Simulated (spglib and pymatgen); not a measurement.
Ag3PO4: trigonal, a = 8.4885 Å, b = 8.4885 Å, c = 10.4804 Å, α = 90.00°, β = 90.00°, γ = 120.00°.

Q: Give the spacings of the planes (3 -1 -1) and (121) and the angle between them.

A: d(3 -1 -1) = 2.686 Å, d(121) = 2.686 Å, angle between normals 66.3°; both lie in the zone [1 -4 7].

Q: Compute d for (-1 3 3) and (-2 3 -1) and their interplanar angle.

A: d(-1 3 3) = 2.175 Å, d(-2 3 -1) = 2.686 Å, angle between normals 57.1°; both lie in the zone [-12 -7 3].

Q: Compute d for (232) and (032) and their interplanar angle.

A: d(232) = 1.605 Å, d(032) = 2.220 Å, angle between normals 22.9°; both lie in the zone [0 -2 3].

Coordinates from mp-1229128 of the Materials Project (computed, not measured). By spglib and pymatgen, symprec 0.01 Å.
